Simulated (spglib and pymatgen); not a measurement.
Space group P6/mmm (No. 191); a = 5.1866 Å, b = 5.1866 Å, c = 8.1319 Å, α = 90.00°, β = 90.00°, γ = 120.00°

```
atom  site  symmetry       x       y       z
----  ----  --------  ------  ------  ------
Yb      1a     6/mmm  0.0000  0.0000  0.0000
Mn      6i       2mm  0.5000  0.5000  0.2507
Ge      2c      -6m2  0.3333  0.6667  0.0000
Ge      2d      -6m2  0.3333  0.6667  0.5000
Ge      2e       6mm  0.0000  0.0000  0.3410
```

Problem. List all atoms of the conventional cell.

Solution. 13 atoms, in fractional coordinates:

```
atom       x       y       z
----  ------  ------  ------
Yb    0.0000  0.0000  0.0000
Mn    0.0000  0.5000  0.2507
Mn    0.0000  0.5000  0.7493
Mn    0.5000  0.0000  0.2507
Mn    0.5000  0.0000  0.7493
Mn    0.5000  0.5000  0.2507
Mn    0.5000  0.5000  0.7493
Ge    0.3333  0.6667  0.0000
Ge    0.6667  0.3333  0.0000
Ge    0.3333  0.6667  0.5000
Ge    0.6667  0.3333  0.5000
Ge    0.0000  0.0000  0.3410
Ge    0.0000  0.0000  0.6590
```

Structure: Materials Project mp-1104772, relaxed with DFT. By spglib and pymatgen, symprec 0.01 Å.
